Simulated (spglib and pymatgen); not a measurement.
Space group P2₁/m (No. 11); a = 10.3106 Å, b = 4.1340 Å, c = 13.1272 Å, α = 90.00°, β = 92.15°, γ = 90.00°

```json
[
 {"atom": "Eu", "site": "2e", "symmetry": "m", "x": "0.9219", "y": "0.2500", "z": "0.0958"},
 {"atom": "Eu", "site": "2e", "symmetry": "m", "x": "0.3475", "y": "0.2500", "z": "0.6310"},
 {"atom": "Eu", "site": "2e", "symmetry": "m", "x": "0.1959", "y": "0.7500", "z": "0.3835"},
 {"atom": "Eu", "site": "2e", "symmetry": "m", "x": "0.3977", "y": "0.2500", "z": "0.1736"},
 {"atom": "B", "site": "2e", "symmetry": "m", "x": "0.1607", "y": "0.7500", "z": "0.1484"},
 {"atom": "B", "site": "2e", "symmetry": "m", "x": "0.4191", "y": "0.2500", "z": "0.3955"},
 {"atom": "I", "site": "2e", "symmetry": "m", "x": "0.0782", "y": "0.7500", "z": "0.6418"},
 {"atom": "I", "site": "2e", "symmetry": "m", "x": "0.6533", "y": "0.7500", "z": "0.0958"},
 {"atom": "N", "site": "2e", "symmetry": "m", "x": "0.5248", "y": "0.2500", "z": "0.3379"},
 {"atom": "N", "site": "2e", "symmetry": "m", "x": "0.3074", "y": "0.2500", "z": "0.4457"},
 {"atom": "N", "site": "2e", "symmetry": "m", "x": "0.0505", "y": "0.7500", "z": "0.0904"},
 {"atom": "N", "site": "2e", "symmetry": "m", "x": "0.2709", "y": "0.7500", "z": "0.2075"}
]
```

What layers does a cut along (010) meet, and what is the surface unit cell?

Surface mesh 10.311 Å × 13.127 Å, angle 92.1°, area 135.25 Å². The stacking repeats (up to a lateral shift) every 4.134 Å. Layers (atoms within 0.1 Å grouped), per mesh:

| layer | height (Å) | atoms | gap to next (Å) |
|---|---|---|---|
| 1 | 0.00 | B2 Eu4 I2 N4 | 2.07 |
| 2 | 2.07 | B2 Eu4 I2 N4 | 2.07 |

Structure: Materials Project mp-1192731, relaxed with DFT. Analysis: spglib and pymatgen, 0.01 Å.
